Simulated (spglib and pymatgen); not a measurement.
The cell below is in an arbitrary setting: basis, origin, orientation and order of atoms are not standard.

```xyz
28
Lattice="-1.2630 3.3926 -7.0660 -5.2638 -5.8012 -1.2926 -7.1853 1.8693 -2.0026" Properties=species:S:1:pos:R:3 pbc="T T T"
Co    -9.5934     0.4764    -7.2964
Co    -8.7330    -2.7408    -4.4042
Co    -0.9852     0.2902    -1.6275
Co    -6.4456     3.0273    -5.2270
Co    -9.9846    -1.9061    -8.1166
Co    -5.7592     1.6029    -7.0197
Co    -8.5617    -0.2229    -4.4503
Co    -6.7486    -3.7863    -4.6941
Co    -2.2368     1.1250    -5.3398
Co    -7.5738     1.5457    -8.3683
Co    -4.8085    -2.2007    -4.9988
Co   -11.2653    -0.1406    -9.4375
Co    -8.4461    -1.5696    -2.3403
Co    -6.1613     0.5848    -4.7452
Co    -5.2106    -3.2188    -2.7244
Co    -4.2212     2.1705    -5.0500
Co    -6.8898     0.3941    -2.3091
Co    -3.3960    -3.1615    -1.3758
Nd    -7.1166    -1.4101    -6.9617
Nd    -3.8532    -0.2058    -2.7824
Si    -7.0427     3.7648    -7.3440
Si    -7.6284    -3.7406    -2.3532
Si    -4.3345    -0.1573    -5.9578
Si   -11.1125    -3.5114    -4.4026
Si   -10.1194    -1.2293    -5.8357
Si    -8.0357     1.4827    -5.9110
Si    -6.6353    -1.4585    -3.7863
Si    -3.3414     2.1248    -7.3909
```

Find the space group, the conventional cell and the occupied Wyckoff positions.

Tetragonal, point group 4/mmm, Pearson symbol tI56; the primitive cell holds 28 atoms. Sites, in one of the equivalent choices of origin:

Space group I4/mcm (No. 140); a = 7.690 Å, b = 7.690 Å, c = 11.570 Å, α = 90.00°, β = 90.00°, γ = 90.00°

```tsv
atom	site	symmetry	x	y	z
Nd	4a	422	0.0000	0.0000	0.2500
Co	16l	..m	0.1281	0.3719	0.1800
Co	16k	m..	0.0677	0.1966	0.0000
Co	4d	m.mm	0.0000	0.5000	0.0000
Si	16l	..m	0.3324	0.1676	0.1241
```

Coordinates from mp-17319 of the Materials Project (computed, not measured). Analysis: spglib and pymatgen, 0.01 Å.
